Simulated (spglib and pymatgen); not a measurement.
Space group I-43d (No. 220); a = b = c = 9.5385 Å, α = β = γ = 90.00°

```tsv
atom	site	symmetry	x	y	z
Dy	12b	-4..	0.1250	0.5000	0.2500
Cu	12a	-4..	0.0000	0.2500	0.3750
Sb	16c	.3.	0.1712	0.1712	0.1712
```

Task: List all atoms of the conventional cell.

Result: 40 atoms, in fractional coordinates:

```csv
atom,x,y,z
Dy,0.0000,0.2500,0.8750
Dy,0.0000,0.7500,0.6250
Dy,0.1250,0.5000,0.2500
Dy,0.2500,0.1250,0.5000
Dy,0.2500,0.8750,0.0000
Dy,0.3750,0.5000,0.7500
Dy,0.5000,0.2500,0.1250
Dy,0.5000,0.7500,0.3750
Dy,0.6250,0.0000,0.7500
Dy,0.7500,0.3750,0.5000
Dy,0.7500,0.6250,0.0000
Dy,0.8750,0.0000,0.2500
Cu,0.0000,0.2500,0.3750
Cu,0.0000,0.7500,0.1250
Cu,0.1250,0.0000,0.7500
Cu,0.2500,0.3750,0.0000
Cu,0.2500,0.6250,0.5000
Cu,0.3750,0.0000,0.2500
Cu,0.5000,0.2500,0.6250
Cu,0.5000,0.7500,0.8750
Cu,0.6250,0.5000,0.2500
Cu,0.7500,0.1250,0.0000
Cu,0.7500,0.8750,0.5000
Cu,0.8750,0.5000,0.7500
Sb,0.0788,0.4212,0.5788
Sb,0.0788,0.5788,0.9212
Sb,0.1712,0.1712,0.1712
Sb,0.1712,0.8288,0.3288
Sb,0.3288,0.1712,0.8288
Sb,0.3288,0.8288,0.6712
Sb,0.4212,0.4212,0.4212
Sb,0.4212,0.5788,0.0788
Sb,0.5788,0.0788,0.4212
Sb,0.5788,0.9212,0.0788
Sb,0.6712,0.3288,0.8288
Sb,0.6712,0.6712,0.6712
Sb,0.8288,0.3288,0.1712
Sb,0.8288,0.6712,0.3288
Sb,0.9212,0.0788,0.5788
Sb,0.9212,0.9212,0.9212
```

Structure: Materials Project mp-1189135, relaxed with DFT. Worked out with spglib and pymatgen to 0.01 Å.
